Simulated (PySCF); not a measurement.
Gas-phase reaction: 3 BCl2NH2 + 4 H ⇌ 2 BCl3 + BH + 3 NH3

Energies from PySCF, thermal terms from the rigid-rotor harmonic-oscillator model, ideal gas at 1 bar. † marks an energy on the PBE0/def2-TZVP geometry and frequencies; other levels use their own. MP2 and CCSD(T) freeze the core. 6-31G* has spherical d functions here. Open shells (unrestricted): H (multiplicity 2); the rest are closed-shell singlets. B3LYP is the form with VWN-RPA correlation. BCl2NH2: computed as isolated molecules; such fragments, hydroxides, amides, oligomers or adducts are transient or little studied in the gas. MP2 isn't extrapolated to the basis-set limit. CCSD(T) isn't extrapolated to the basis-set limit.

```json
[
 {"level": "B3LYP/def2-TZVP†", "ΔH°(298 K), kJ": "___"},
 {"level": "CCSD(T)/def2-SVP†", "ΔH°(298 K), kJ": "-74"},
 {"level": "HF/6-31G*", "ΔH°(298 K), kJ": "100"},
 {"level": "M06-2X/def2-TZVP†", "ΔH°(298 K), kJ": "___"},
 {"level": "MP2/def2-TZVPP†", "ΔH°(298 K), kJ": "-64"},
 {"level": "PBE/def2-SVP", "ΔH°(298 K), kJ": "___"},
 {"level": "PBE0/def2-TZVP", "ΔH°(298 K), kJ": "-61"},
 {"level": "r2SCAN/def2-TZVP†", "ΔH°(298 K), kJ": "-65"},
 {"level": "LDA/def2-TZVP†", "ΔH°(298 K), kJ": "___"},
 {"level": "ωB97X-V/def2-TZVP†", "ΔH°(298 K), kJ": "-97"}
]
```

**Question.** Fill in the missing entries.

**Answer.** 
- B3LYP/def2-TZVP†, ΔH°(298 K), kJ: -129
- M06-2X/def2-TZVP†, ΔH°(298 K), kJ: -82
- PBE/def2-SVP, ΔH°(298 K), kJ: -3
- LDA/def2-TZVP†, ΔH°(298 K), kJ: -56
